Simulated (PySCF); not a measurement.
Gas-phase reaction: 2 TaCl3NH + 2 Cl2 ⇌ 2 TaCl5 + N2H2

Computed with PySCF (xtb for GFN2) and rigid-rotor harmonic-oscillator thermochemistry at 1 bar. † marks an energy on the PBE0/def2-TZVP geometry and frequencies; other levels use their own. MP2 and CCSD(T) freeze the core. All species are closed-shell singlets. Ta: scalar-relativistic def2 core potential, no spin-orbit coupling. TaCl3NH: computed as isolated molecules; such fragments, hydroxides, amides, oligomers or adducts are transient or little studied in the gas. MP2 isn't extrapolated to the basis-set limit; its ΔH°(298 K) is -355.6 kJ in def2-SVP and -326.5 kJ in def2-TZVPP. CCSD(T) isn't extrapolated to the basis-set limit. The harmonic model lacks anharmonicity and excited electronic states, which grow with temperature; levels with a mode under 35 cm⁻¹ are left out. Soft modes under 120 cm⁻¹ make the harmonic entropy rough for TaCl3NH, TaCl5.

```csv
level,"ΔE electronic, kJ","ΔH°(298 K), kJ","ΔS°(298 K), J/K","ΔG°(2000 K), kJ"
CCSD(T)/def2-SVP†,-390,-379,-151,-81
GFN2-xTB,-491,-484,-141,-211
HF/def2-TZVP†,-353,-342,-151,-44
M06-2X/def2-TZVP†,-338,-328,-151,-30
MP2/def2-SVP†,-366,-356,-151,-58
PBE/def2-SVP,-409,-400,-154,-95
PBE/def2-TZVP†,-349,-339,-151,-41
LDA/def2-TZVP†,-397,-386,-151,-88
ωB97M-V/def2-TZVP†,-361,-351,-151,-53
```
ΔH° is lowest at GFN2-xTB and highest at M06-2X/def2-TZVP†. No reference value is set beside these.
